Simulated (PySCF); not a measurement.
Gas-phase reaction: SnH₄ + 2 Cl = SnH₂ + 2 HCl

Computed with PySCF (xtb for GFN2) and rigid-rotor harmonic-oscillator thermochemistry at 1 bar. † marks an energy on the PBE0/def2-TZVP geometry and frequencies; other levels use their own. CCSD(T) freezes the core. Open shells (unrestricted): Cl (multiplicity 2); the rest are closed-shell singlets. GFN2 has no spin-polarisation term. Spin-orbit splitting is ignored; it lowers the true energy and changes the entropy of Cl. Sn: scalar-relativistic def2 core potential, no spin-orbit coupling. SnH₂: computed as isolated molecules; such fragments, hydroxides, amides, oligomers or adducts are transient or little studied in the gas. CCSD(T) isn't extrapolated to the basis-set limit.

```
level               ΔH°(298 K), kJ
------------------  --------------
BLYP/def2-TZVP†         (withheld)
CCSD(T)/def2-SVP†             -295
GFN2-xTB                (withheld)
HF/def2-TZVP†           (withheld)
M06-2X/def2-TZVP†             -344
PBE/def2-SVP                  -350
PBE/def2-TZVP†          (withheld)
PBE0/def2-QZVP†               -343
PBE0/def2-SVP†                -327
PBE0/def2-TZVP                -338
ωB97X-V/def2-TZVP†            -327
```

### Question
Fill in the missing entries.

### Answer

- BLYP/def2-TZVP†, ΔH°(298 K), kJ: -351
- GFN2-xTB, ΔH°(298 K), kJ: -414
- HF/def2-TZVP†, ΔH°(298 K), kJ: -198
- PBE/def2-TZVP†, ΔH°(298 K), kJ: -362
